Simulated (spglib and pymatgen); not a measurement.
Simulated powder pattern, Co Kα, λ = 1.79026 Å (kinematic, ideal powder, no thermal factors, no anomalous dispersion; the 14 strongest lines at most, above 1 %, up to 2θ = 90°):

```
2θ (°)  I/Imax (%)
------  ----------
12.64           28
15.34          100
22.10           23
22.56           35
25.43           26
26.33           60
30.97           23
33.57           64
33.64           89
34.26           29
35.61           43
38.55           36
49.34           30
50.25           31
```

**Question.** Which structure gives this pattern?
(A) Na2SnSe3, P2₁/c (No. 14), a = 7.2780 Å, b = 16.2689 Å, c = 6.1918 Å, α = γ = 90.00°, β = 112.89°
(B) Na2Li5Sn4, R-3m, hexagonal axes (No. 166), a = b = 4.9756 Å, c = 72.6724 Å, α = β = 90.00°, γ = 120.00°
(C) Na2Sn3Au, P6₃/mmc (No. 194), a = b = 9.6742 Å, c = 7.5496 Å, α = β = 90.00°, γ = 120.00°
(D) Zr5Sn3Se, P6₃/mcm (No. 193), a = b = 8.6222 Å, c = 6.0589 Å, α = β = 90.00°, γ = 120.00°

**Answer.** A, Na2SnSe3, P2₁/c (No. 14), a = 7.2780 Å, b = 16.2689 Å, c = 6.1918 Å, α = γ = 90.00°, β = 112.89°

Other candidates: Na2Li5Sn4, DFT-relaxed, Materials Project mp-570946; Zr5Sn3Se, DFT-relaxed, Materials Project mp-1190294; Na2Sn3Au, DFT-relaxed, Materials Project mp-570351.

Coordinates from mp-568543 of the Materials Project (computed, not measured). Worked out with spglib and pymatgen to 0.01 Å.
